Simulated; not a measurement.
## Bethe-Salpeter calculation for BaNaYWO6 (F-43m)

How strongly are electron and hole bound in BaNaYWO6 (F-43m), and what does that do to ε₂?

Main program and level: unnamed code; G0W0 and the Bethe-Salpeter equation on PBE, plane waves, PAW.

## 1. The structure

The structure is cubic, space group F-43m (No. 216). The conventional cell has a = 8.414 Å, b = 8.414 Å, c = 8.414 Å, α = 90.00°, β = 90.00°, γ = 90.00°. Nearest to Na lie 12 O at 2.98 Å. Nearest to Ba lie 12 O at 2.98 Å. Nearest to Y lie 6 O at 2.25 Å. W has 6 O at 1.96 Å nearest. Nearest to O lie 1 W at 1.96 Å and 1 Y at 2.25 Å and 2 Ba at 2.98 Å and 2 Na at 2.98 Å. Farther neighbours and most contacts between anions are not listed.

The cell and positions are those that the Materials Project relaxed with its own functionals (PBE, PBE+U or r2SCAN), kept fixed. Spin-orbit coupling is left out unless a step names it.

## 2. G0W0 for the gap opening

G0W0 replaces the xc potential by the self-energy, built once from these orbitals. Only a window of levels is corrected, while the sums run over the empty bands that the input names. This step takes PAW set soft_1 files.

This step: G0W0 on PBE, plane waves, PAW; PAW set soft_1.

Input file input.yaml:

```yaml
crystal:
  lattice:
    - [0.0, 4.20678254, 4.20678254]
    - [4.20678254, 0.0, 4.20678254]
    - [4.20678254, 4.20678254, 0.0]
  atoms:
    - { symbol: Na, position: [0.25, 0.25, 0.25] }
    - { symbol: Ba, position: [0.75, 0.75, 0.75] }
    - { symbol: "Y", position: [0.5, 0.5, 0.5] }
    - { symbol: W, position: [0.0, 0.0, 0.0] }
    - { symbol: O, position: [0.7675462, 0.2324538, 0.2324538] }
    - { symbol: O, position: [0.2324538, 0.7675462, 0.7675462] }
    - { symbol: O, position: [0.7675462, 0.7675462, 0.2324538] }
    - { symbol: O, position: [0.2324538, 0.2324538, 0.7675462] }
    - { symbol: O, position: [0.2324538, 0.7675462, 0.2324538] }
    - { symbol: O, position: [0.7675462, 0.2324538, 0.7675462] }
kpoints:
  mp_grid: { grid: [4, 4, 4] }
hamiltonian:
  xc: pbe
  pseudopotentials: { kind: paw, paw: { folder: soft_1 } }
scf:
  occupations: { method: fixed }
gw:
  n_empty_bands: 816
  ecut_chi: 180.0
  qp_bands: [v3, c3]
  qp_kpoints: band_edges
  screening: { model: contour_deformation }
```

Launch:

```bash
$ dft run input.yaml --threads 2 --pin off --max-ram 92160MiB --backend cuda --events-out ev --progress --plain --runs-dir out --devices 1 --max-vram 13GiB
```

Numbers of over 12 decimals in the logs are rounded to 6 here.

The log of the run:

```text
GPUs: using 1 of 1 available (devices: 1).
Engine: dft, x86_64-unknown-linux-gnu
Pseudopotentials: kind: paw
Pseudopotential: Na, paw, valence charge 9, recommended cutoff 420 eV (normal), soft_1/Na.paw
Pseudopotential: Ba, paw, valence charge 10, recommended cutoff 420 eV (normal), soft_1/Ba.paw
Pseudopotential: Y, paw, valence charge 11, recommended cutoff 420 eV (normal), soft_1/Y.paw
Pseudopotential: W, paw, valence charge 14, recommended cutoff 420 eV (normal), soft_1/W.paw
Pseudopotential: O, paw, valence charge 6, recommended cutoff 420 eV (normal), soft_1/O.paw
Functional definition: PBE
  parameter kappa = 0.804
  parameter beta = 0.066725
  exchange = pbe_x(kappa = kappa, mu = beta*pi^2/3)
  correlation = pbe_c(beta = beta)
device memory: the entry about to start is reckoned to put 1.9 GiB on a device that reports 53.7 GiB free (of which the cap on the GPU budget leaves the run 13.0 GiB)
GPU FFT provider: cuFFT
GPU libraries: cuBLAS 13.8.2, cuFFT 12.4.0, cuSOLVER 12.3.4
Crystal: 10 atoms, lattice volume = 148.895 Å³
Basis set: ecut = 420 eV, 2891 PW (Γ)
Bands: 50, of which v1, the nominal top of the filled ones, is band 40 counted from 1 (39 counted from 0)
Symmetry: 24 space group operations
Space group: F-43m (ITA 216), of the structure as read, at distance tolerance 5.3e-5 Å
k-points: 8 of 64 (time reversal used)
Non-local potential: Na, projectors of the file, l = 0: 3, l = 1: 2, l = 2: 1
Non-local potential: Ba, projectors of the file, l = 0: 3, l = 1: 2, l = 2: 2, l = 3: 2
Non-local potential: Y, projectors of the file, l = 0: 3, l = 1: 2, l = 2: 2, l = 3: 1
[...]
k-point 7: bands = [... 36 lower, 6.5843, 6.5972, 7.0777, 7.3094, 10.7873, 10.8909, 11.4315, 13.9011, ... 6 higher]
--- G₀W₀: contour deformation, 7 samples at zero and on the imaginary axis and 2 off it, 64 q-points, 816 empty bands' worth ---
  eigenvalues of the whole cell's RPA ε∞ on this k-mesh (on a slab, of 1 + 4πα/V) = 4.4264, 4.4264, 4.4264; static W/v taken at q = 0 is 0.225917
  bands read: the sum over 856 bands ends inside a degenerate multiplet in 2 slots, whose members it reads at an even weight; the widest, k=1: bands 856 to 857 (counted from 1) at 1/2 each
  gw.qp_kpoints: band_edges: 8 of 8 stored k-points solved, in 1 pass; an edge of the gap read off the rows below is read off those points alone
    ik  band        ε_KS         Σx   Σc(E_QP)       V_xc       Z   E_QP_lin       E_QP  E_QP is
     0    38      7.6038   -25.6993     4.4500   -20.6076  0.7180     6.9537     6.9620  root
     0    39      7.6038   -25.6993     4.4500   -20.6076  0.7180     6.9537     6.9620  root
     0    40      7.6038   -25.6993     4.4500   -20.6076  0.7180     6.9537     6.9620  root
     0    41     10.1238   -13.4330    -4.2576   -18.3578  0.7837    10.7965    10.7910  root
     0    42     10.1238   -13.4330    -4.2576   -18.3578  0.7837    10.7965    10.7910  root
     0    43     10.1238   -13.4330    -4.2576   -18.3578  0.7837    10.7965    10.7910  root
     1    38      7.3874   -25.3201     4.4573   -20.1907  0.7171     6.7059     6.7155  root
     1    39      7.3874   -25.3201     4.4573   -20.1907  0.7171     6.7059     6.7155  root
[...]
7    40      7.3094   -25.1725     4.4783   -20.0089  0.7157     6.6138     6.6242  root
     7    41     10.7873   -14.9092    -4.4310   -20.0770  0.7668    11.5322    11.5240  root
     7    42     10.8909   -15.4698    -4.3517   -20.5886  0.7618    11.6670    11.6580  root
     7    43     11.4315   -16.7905    -4.5510   -22.1897  0.7448    12.2933    12.2796  root
[key lines of the parts left out:]
SCF converged after 10 iterations
Free energy (F): -25087.508165 eV
Fermi energy:    7.603760 eV
```

Wall time 69 s (1 × NVIDIA H100 80GB HBM3 (shared by 6 runs) with 2 threads of AMD EPYC 7R13 (Zen 3), shared host); peak memory 2.6 GiB.

This step gave:

```yaml
bands_summed: 856
rpa_eps_infinity_on_this_mesh_eigenvalues: 4.426, 4.426, 4.426
plane_waves_in_the_screening_matrix: 869
q_points_in_the_mesh: 64
g0w0_gap_on_the_mesh: 3.730 eV
k_of_the_valence_top: 0, 0, 0
k_of_the_conduction_bottom: 0, -0.5, -0.5
starting_gap_on_the_mesh: 2.427 eV
z_at_the_valence_top: 0.7180
z_at_the_conduction_bottom: 0.7859
least_direct_g0w0_gap_on_the_computed_points: 3.759 eV
```

The gap on the mesh goes from 2.43 eV to 3.73 eV, a correction of +1.30 eV. Between the two edge states, bare exchange in place of the xc potential would open the gap by 10.17 eV, and correlation takes back 8.87 eV.

The least gap on the mesh changes by +1.302 eV and the levels at the start's least direct gap part by 1.309 eV; the latter is taken as a rigid shift (scissors) of the empty bands in the next step.

## 3. Excitons and spectrum

Optical absorption needs the electron-hole interaction, solved here in a basis of vertical transitions on the mesh. The screening is rebuilt for this mesh, statically, with 241 empty bands and 150 eV, which need not match the G0W0 run that gave the shift.

This step: Bethe-Salpeter equation with static RPA screening on PBE, plane waves, PAW; PAW set soft_1.

input.yaml, as its differences from that of step 2:

```diff
@@ -24,6 +24,14 @@
 gw:
-  n_empty_bands: 816
-  ecut_chi: 180.0
-  qp_bands: [v3, c3]
-  qp_kpoints: band_edges
-  screening: { model: contour_deformation }
+  n_empty_bands: 241
+  ecut_chi: 150
+  qp_bands: [v1, c1]
+  qp_kpoints: []
+  bse:
+    transition_bands: [v18, c7]
+    qp_source: scissors
+    spin: both
+    broadening: 0.15
+    e_max: 10
+    de: 0.1
+    n_excitons: 12
+    scissors: 1.309
```

The log of the run:

```text
GPUs: using 1 of 1 available (devices: 1).
[...]
GPU FFT provider: cuFFT
GPU libraries: cuBLAS 13.8.2, cuFFT 12.4.0, cuSOLVER 12.3.4
Crystal: 10 atoms, lattice volume = 148.895 Å³
Basis set: ecut = 420 eV, 2891 PW (Γ)
Bands: 50, of which v1, the nominal top of the filled ones, is band 40 counted from 1 (39 counted from 0)
[... 1 set-up line left out ...]
[...]
k-points: 8 of 64 (time reversal used)
[...]
GPU buffer pool allocated for 64000 grid points (all kernels)
[...]
SCF iter   1: F=—  HF=-25094.254116 eV  |F-HF|=—  |Δ(HF+E_count)|=         —  Δρ=8.36e-2  dr2=2.65e1  ethr=3.10e-3  ⟨swp⟩=5.2  Hψ=1333  notcnv=0  defer=52
[...]
SCF iter  10: F=-25087.508165 eV  HF=-25087.508165 eV  |F-HF|=1.84e-8  |Δ(HF+E_count)|=   2.23e-8  Δρ=3.93e-6  dr2=3.40e-8  ethr=1.25e-10  ⟨swp⟩=12.2  Hψ=1873  notcnv=0
SCF 1 converged in 10 iterations: F = -25087.508165 eV  dr2 = 3.40e-8
[...]
NSCF: frozen V_eff on 8 k-points
[...]
G₀W₀ screening: q 1/8
[... further progress lines ...]
BSE kernel: spin channel 1/2
BSE solve: spin channel 1/2
BSE kernel: spin channel 2/2
BSE solve: spin channel 2/2
[...]
SCF converged after 10 iterations
Free energy (F): -25087.508165 eV
[...]
Internal energy: -25087.508165 eV  (E = F + TS)
E sigma→0 (E₀):  -25087.508165 eV
Fermi energy:    7.603760 eV
[...]
--- Band table (eV; the first three rows and the last of 8) ---
  k-point 0: bands = [... 36 lower, 7.0579, 7.6038, 7.6038, 7.6038, 10.1238, 10.1238, 10.1238, 12.0756, ... 6 higher]
  k-point 1: bands = [... 36 lower, 6.7777, 7.3874, 7.3874, 7.4828, 10.4673, 10.5828, 10.5828, 12.8068, ... 6 higher]
  k-point 2: bands = [... 36 lower, 6.8291, 7.1636, 7.1636, 7.3181, 10.8375, 11.0191, 11.0191, 13.5635, ... 6 higher]
  k-point 7: bands = [... 36 lower, 6.5843, 6.5972, 7.0777, 7.3094, 10.7873, 10.8909, 11.4315, 13.9011, ... 6 higher]
--- G₀W₀: static screening alone, 64 q-points, 241 empty bands' worth ---
[...]
no quasiparticle row is asked (gw.qp_kpoints: []): no self-energy is formed
--- BSE, the full Hamiltonian: transition bands 23..47 (1-based), QP source scissors Δ = 1.3090 eV, η = 0.1500 eV ---
  direct gap over the transition bands E_g = 3.7593 eV
  independent-particle ε₂ (isotropic): the first peak in photon energy that reaches 0.5 of the largest value on the photon grid stands at 5.1000 eV
  singlet: D = 8100 transitions (at most N_k N_v N_c = 64·18·9), matrices of 43.78 MB by symmetry, their asymmetry as assembled 4.79e-13
    solver: dense (8100 poles)
    ε₂ (isotropic): the first peak in photon energy that reaches 0.5 of the largest value on the photon grid stands at 3.7000 eV
    lowest excitons Ω (binding E_g − Ω): Ω1 = 2.9498 eV (0.8095 eV) Ω2 = 3.1721 eV (0.5872 eV) Ω3 = 3.1721 eV (0.5872 eV)
  triplet (exchange-off; dark — its exciton energies are the physical product): D = 8100 transitions (at most N_k N_v N_c = 64·18·9), matrices of 43.78 MB by symmetry, their asymmetry as assembled 4.86e-13
    solver: dense (8100 poles)
[...]
```

Run time: 34 s. Hardware: 1 × NVIDIA H100 80GB HBM3 (shared by 6 runs) with 2 threads; peak memory 2.1 GiB.

bse_excitons.tsv:

```text
# bse excitons: channel = singlet, n_excitons = 12 (ranked ascending in energy_ev)
# transition_bands = [23, 47] (1-based inclusive; [v18, c7]), kernel dimension D = 8100 (at most N_k N_v N_c = 64 x 18 x 9), memory of the matrices that symmetry leaves = 43777152 bytes
# qp_source = scissors, shift_ev = 1.309000
# broadening_ev = 0.150000
# hamiltonian = full (excitation and de-excitation coupled)
# exchange_cutoff = 756.000 eV
# solver = dense
# direct_gap_ev = 3.759315
# matrix_asymmetry = 4.791216e-13
# rank	energy_ev	weight_ang2	binding_ev
1	2.949792	0.000000e0	0.809523
2	3.172079	0.000000e0	0.587236
3	3.172079	0.000000e0	0.587236
4	3.172079	0.000000e0	0.587236
5	3.192562	0.000000e0	0.566754
6	3.192562	0.000000e0	0.566754
7	3.212241	1.633771e-1	0.547074
8	3.212241	1.633771e-1	0.547074
9	3.212241	1.633771e-1	0.547074
10	3.406221	0.000000e0	0.353094
11	3.406221	0.000000e0	0.353094
12	3.406221	0.000000e0	0.353094
```

This step gave:

- RPA ε∞ on this mesh (eigenvalues): 4.429, 4.429, 4.429
- lowest singlet exciton: 2.950 eV
- binding of the lowest state below the direct gap: 0.8095 eV
- direct gap of the transition levels: 3.759 eV
- transitions in the window: 8100
- lowest triplet exciton: 2.744 eV
- triplet binding: 1.015 eV

The binding is 1.9 times the screened Coulomb term of one mesh cell (0.44 eV), so it is not shown settled.

The lowest singlet stands at 2.950 eV, 0.810 eV under the least direct gap on its mesh.

Lorentzian half-width 0.15 eV; transition window only. Limits: finite bands, cutoff and mesh; no spin-orbit coupling; exciton not shown settled in the k mesh. The ε₂ by photon energy; read off at these points:

| photon energy (eV) | BSE xx=yy=zz | no interaction, no local fields xx=yy=zz |
| --- | --- | --- |
| 0.00 | 0 | 0 |
| 0.30 | 0.00699 | 0.00489 |
| 0.50 | 0.0118 | 0.00824 |
| 0.80 | 0.0197 | 0.0136 |
| 1.10 | 0.0288 | 0.0194 |
| 1.40 | 0.0398 | 0.0261 |
| 1.60 | 0.0487 | 0.0312 |
| 1.90 | 0.0660 | 0.0402 |
| 2.20 | 0.0910 | 0.0516 |
| 2.40 | 0.115 | 0.0612 |
| 2.70 | 0.174 | 0.0798 |
| 3.00 | 0.313 | 0.107 |
| 3.20 | 0.552 | 0.133 |
| 3.50 | 1.35 | 0.198 |
| 3.70 | 3.43 | 0.278 |
| 3.80 | 3.32 | 0.343 |
| 4.10 | 3.13 | 0.866 |
| 4.30 | 4.30 | 1.77 |
| 4.40 | 4.94 | 2.53 |
| 4.60 | 4.23 | 2.06 |
| 4.90 | 3.17 | 4.13 |
| 5.10 | 3.52 | 6.31 |
| 5.30 | 4.84 | 5.29 |
| 5.40 | 4.46 | 4.99 |
| 5.70 | 3.34 | 5.98 |
| 5.90 | 3.02 | 6.07 |
| 6.20 | 2.00 | 3.03 |
| 6.50 | 2.03 | 2.40 |
| 6.80 | 2.92 | 1.44 |
| 7.00 | 2.65 | 1.25 |
| 7.30 | 1.87 | 1.97 |
| 7.60 | 2.37 | 2.36 |
| 7.80 | 2.10 | 2.71 |
| 8.10 | 1.43 | 3.22 |
| 8.40 | 1.43 | 2.74 |
| 8.60 | 1.18 | 2.36 |
| 8.90 | 0.885 | 2.42 |
| 9.20 | 0.534 | 1.49 |
| 9.50 | 0.344 | 0.923 |
| 9.70 | 0.299 | 0.923 |
| 10.00 | 0.261 | 0.583 |

## 4. Outcome

```yaml
direct_gap_of_the_transition_levels: 3.759 eV
lowest_singlet_exciton: 2.950 eV (not shown settled in the k mesh)
binding_of_the_lowest_state_below_the_direct_gap: 0.810 eV (not shown settled in the k mesh)
lowest_triplet_exciton: 2.744 eV (not shown settled in the k mesh)
bse_settings: 4×4×4 mesh, bands v18 to c7, scissors 1.309 eV, screening to 150 eV, broadening 0.15 eV
known_limits: not at the basis limit; no spin-orbit coupling
```

The lowest singlet lies at 2.950 eV, 0.810 eV below the direct gap of 3.759 eV; all 12 listed states are dark or nearly so. The lowest triplet lies 206 meV below the lowest singlet, which need not be its partner. Averaged over the axes and within the window, the tallest peak of ε₂ lies at 5.1 eV without the electron-hole interaction and at 4.4 eV with it (not always the same feature), and its height goes from 6.3 to 4.9; the share of the area under ε₂ that lies below the direct gap goes from 1 % (broadening alone) to 8 %. One cell of this mesh carries a screened Coulomb term of about 0.44 eV (Madelung constant of a cube times e² over ε∞ and the supercell's size), and the binding is 1.9 times that, so this mesh alone does not show it settled. A rigid shift treats all transitions alike. In the G0W0 table the openings from the upper filled bands to the empty bands at the same k run from +1.31 to +1.62 eV (median +1.44), where the shift is +1.31 eV, so peaks stand off by such differences. Screening is static and electronic alone, with no phonons, and the spectrum holds only transitions inside the band window. The many-body steps are scalar-relativistic: spin-orbit coupling is not in them.

[Paths, hosts, dates, memory and timing lines, banners, echoed tables and standing remarks are left out of the program output.]

[Logs are printed without paths, hosts, clocks, repeated set-up lines and the standing remarks that a program may print on its own settings, such as how far it seeks lower states.]

[Runs of the session that timed out or met a known fault of the program may be left out.]

[Cells called generated may have been cut or substituted from an entry of the Crystallography Open Database or the Materials Project.]

[Hosts, paths, dates, database ids (printed as entryN), source tags and the programs' standing remarks are cut or masked in the printed files.]
